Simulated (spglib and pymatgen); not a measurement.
# Tb3Ge3Ir2: a form to analyse

An unreduced description of a crystal follows.

```
Tb3Ge3Ir2
1.0
    0.00000   -10.48392    14.30485
    0.00000     0.00000   -14.30485
    2.15603    -5.24196   -14.30485
Ge Ir Tb
6 4 6
Direct
  0.83192   0.62350   0.23563
  0.83192   0.05200   0.23563
  0.86501   0.37084   0.23563
  0.54787   0.55370   0.23563
  0.58096   0.30104   0.23563
  0.58096   0.87254   0.23563
  0.40620   0.55998   0.23563
  0.00668   0.66046   0.23563
  0.40620   0.26408   0.23563
  0.00668   0.36456   0.23563
  0.29175   0.65727   0.23563
  0.56461   0.07044   0.23563
  0.29175   0.93789   0.23563
  0.12113   0.26727   0.23563
  0.84827   0.85410   0.23563
  0.12113   0.98665   0.23563
```

Q: What is the symmetry of this crystal? Give space group, standard cell and sites.

A: Orthorhombic, point group mmm, Pearson symbol oS32; the primitive cell holds 16 atoms. Sites, in one of the equivalent choices of origin:

Space group Cmcm (No. 63); a = 4.3121 Å, b = 10.4839 Å, c = 14.3049 Å, α = β = γ = 90.00°

```json
[
 {"atom": "Tb", "site": "8f", "symmetry": "m..", "x": "0.0000", "y": "0.0853", "z": "0.6097"},
 {"atom": "Tb", "site": "4c", "symmetry": "m2m", "x": "0.0000", "y": "0.6418", "z": "0.2500"},
 {"atom": "Ge", "site": "8f", "symmetry": "m..", "x": "0.0000", "y": "0.6255", "z": "0.0357"},
 {"atom": "Ge", "site": "4c", "symmetry": "m2m", "x": "0.0000", "y": "0.3414", "z": "0.2500"},
 {"atom": "Ir", "site": "8f", "symmetry": "m..", "x": "0.0000", "y": "0.1998", "z": "0.1020"}
]
```

Structure: Materials Project mp-1188472, relaxed with DFT. (spglib and pymatgen; tolerance 0.01 Å.)
